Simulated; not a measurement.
The molecule GeS+, multiplicity 2 (lowest of 2S+1 = 2, 4 at CCSD(T)/def2-TZVPP on PBE0 minima; our sources give no spin for the ground state, which may be another). No spin–orbit coupling. Ge is treated without relativity.

Seven points along R, fitted to fifth degree in 1/R; most abundant isotopes. Runs in def2 and cc sets follow the lowest solution found near the PBE0 minimum.

The values were computed with an electronic-structure code (Gaussian orbitals).

Energies at PBE/def2-TZVPP:

```tsv
R (Å)	E (hartree)
2.014886	-2474.38317315
2.069049	-2474.38974791
2.118880	-2474.39329820
2.175210	-2474.39498311
2.231540	-2474.39468675
2.296536	-2474.39242542
2.372365	-2474.38784320
```

Problem. With a reduced mass of 22.3188 u, find the minimum, the force constant and the constants.

Solution. A fifth-degree polynomial in 1/R puts the minimum at r_e = 2.1935 Å with force constant 251 N/m. Then ω_e = (1/2πc)√(k/μ) = 437 cm⁻¹ and B_e = h/(8π²cμr_e²) = 0.1570 cm⁻¹; the cubic and quartic terms give α_e = 0.00070 and ω_e x_e = 1.4 cm⁻¹.

The program is an electronic-structure code.
